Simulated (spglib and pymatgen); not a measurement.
ErAlPt: a form to analyse

This cell was written in a non-standard basis with a shifted origin.

```cif
data_Al4Er4Pt4
_chemical_formula_sum 'Al4 Er4 Pt4'
_space_group_name_H-M_alt 'P 1'
_space_group_IT_number 1
_cell_length_a 7.68336
_cell_length_b 8.83946
_cell_length_c 6.83122
_cell_angle_alpha 90.000
_cell_angle_beta 90.000
_cell_angle_gamma 150.367
loop_
_space_group_symop_operation_xyz
  'x, y, z'
loop_
_atom_site_label
_atom_site_type_symbol
_atom_site_fract_x
_atom_site_fract_y
_atom_site_fract_z
_atom_site_occupancy
Al1 Al 0.55265 0.19545 0.48556 1
Al2 Al 0.92489 0.19545 0.98556 1
Al3 Al 0.55265 0.69545 0.69748 1
Al4 Al 0.92489 0.69545 0.19748 1
Er1 Er 0.16994 0.69545 0.81352 1
Er2 Er 0.30760 0.19545 0.86952 1
Er3 Er 0.16994 0.19545 0.36952 1
Er4 Er 0.30760 0.69545 0.31352 1
Pt1 Pt 0.60570 0.69545 0.07035 1
Pt2 Pt 0.60570 0.19545 0.11269 1
Pt3 Pt 0.87184 0.69545 0.57035 1
Pt4 Pt 0.87184 0.19545 0.61269 1
```

**Question.** Determine the space group and list the independent atoms.

**Answer.** Orthorhombic, point group mmm, Pearson symbol oP12; the primitive cell holds 12 atoms. Sites, in one of the equivalent choices of origin:

Space group Pnma (No. 62); a = 6.8312 Å, b = 4.3706 Å, c = 7.6834 Å, α = 90.00°, β = 90.00°, γ = 90.00°

| atom | site | symmetry | x | y | z |
|---|---|---|---|---|---|
| Er | 4c | .m. | 0.4720 | 0.2500 | 0.1812 |
| Al | 4c | .m. | 0.1440 | 0.7500 | 0.0639 |
| Pt | 4c | .m. | 0.2288 | 0.2500 | 0.8831 |

Coordinates from mp-1102457 of the Materials Project (computed, not measured). Analysis: spglib and pymatgen, 0.01 Å.
